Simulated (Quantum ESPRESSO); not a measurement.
Field gradients of Cs2Li2Br3Cl from a PBE PAW density (pw.x of a modified build of Quantum ESPRESSO, JTH datasets) with the all-electron reconstruction of Petrilli and co-workers, 25 Ha, k-mesh 5×5×3 through Γ:

```
CELL_PARAMETERS angstrom
      5.20337     0.00000     0.00000
      0.00000     5.20337     0.00000
      0.00000     0.00000     9.97935
ATOMIC_POSITIONS crystal
  Cs 0.00000 0.50000 0.30870
  Cs 0.50000 0.00000 0.69870
  Li 0.50000 0.00000 0.08282
  Li 0.00000 0.50000 0.90609
  Cl 0.00000 0.50000 0.67261
  Br 0.50000 0.00000 0.33529
  Br 0.00000 0.00000 0.99789
  Br 0.50000 0.50000 0.99789
```
The cell was made here from a computed Materials Project entry: one of 4 Br replaced by Cl, cell and atoms relaxed (PBE without dispersion, pw.x of Quantum ESPRESSO, symmetry kept). The parent is CsLiBr2 in P4/nmm; whether this form has been observed was not checked. The swapped cell is a model, not a known phase. Stability against distortions was not tested.

Vzz is the sum of three terms, each taken along its main axis: the smooth valence density, the ions (nucleus and frozen core) with the augmentation charges of all other spheres, and the all-electron minus smooth density in the atom's own sphere. The split hangs on the datasets.  Cores are frozen. Against all-electron runs on small test molecules, this scheme's |Vzz| missed by −3 to −9 % on Cl, −5 % on Br. Cs had no test against all-electron runs. Spin–orbit coupling is left out, a limit on Cs.

```tsv
site	smooth valence density	ions and other spheres	own sphere	Vzz (a.u.)
Cs1 (atom 1)	-0.011	0.012	[?]	[?]
Cs2 (atom 2)	-0.003	0.004	[?]	[?]
Cl (atom 5)	-0.029	0.040	[?]	[?]
Br1 (atom 6)	-0.025	0.035	[?]	[?]
Br2 (atoms 7, 8)	0.054	-0.059	[?]	[?]
```

### Question
Some entries are withheld; supply them.

### Answer

- Cs1 (atom 1), own sphere: 0.262
- Cs1 (atom 1), Vzz (a.u.): 0.262
- Cs2 (atom 2), own sphere: 0.157
- Cs2 (atom 2), Vzz (a.u.): 0.158
- Cl (atom 5), own sphere: 0.180
- Cl (atom 5), Vzz (a.u.): 0.190
- Br1 (atom 6), own sphere: 0.423
- Br1 (atom 6), Vzz (a.u.): 0.433
- Br2 (atoms 7, 8), own sphere: -0.185
- Br2 (atoms 7, 8), Vzz (a.u.): -0.190
